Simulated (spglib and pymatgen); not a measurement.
This cell was written in a non-standard basis with a shifted origin.

```xyz
12
Lattice="-0.2913 3.2435 2.1677 8.8078 1.9734 -5.2994 -2.6765 1.4154 -2.4774" Properties=species:S:1:pos:R:3 pbc="T T T"
Mn     3.6515     2.5463    -4.9276
Mn     0.4951     4.1066    -0.6262
Nd     6.0980     4.1970    -3.5388
O     -1.0239     3.2142     0.5050
O      5.1011     1.9040    -3.7718
O      1.9658     4.9706    -1.7214
O      0.6613     2.4968    -1.7253
O      5.1105     3.4034    -6.0141
O      1.8539     3.4109     0.5972
O      3.6172     4.2335    -3.9267
Sr    -1.9206     2.4739    -2.0379
Sr     3.3515     2.5835    -1.4935
```

Task: Find the space group, the conventional cell and the occupied Wyckoff positions.

Result: Tetragonal, point group 4mm, Pearson symbol tI24; the primitive cell holds 12 atoms. Sites, in one of the equivalent choices of origin:

Space group I4mm (No. 107); a = 3.912 Å, b = 3.912 Å, c = 20.190 Å, α = 90.00°, β = 90.00°, γ = 90.00°

```csv
atom,site,symmetry,x,y,z
Sr,2a,4mm,0.0000,0.0000,0.5053
Sr,2a,4mm,0.0000,0.0000,0.6825
Nd,2a,4mm,0.0000,0.0000,0.3178
Mn,2a,4mm,0.0000,0.0000,0.9034
Mn,2a,4mm,0.0000,0.0000,0.0990
O,2a,4mm,0.0000,0.0000,0.8038
O,2a,4mm,0.0000,0.0000,0.2027
O,4b,2mm.,0.0000,0.5000,0.3958
O,4b,2mm.,0.0000,0.5000,0.0976
O,2a,4mm,0.0000,0.0000,0.9986
```

Structure: Materials Project mp-1218753, relaxed with DFT. By spglib and pymatgen, symprec 0.01 Å.
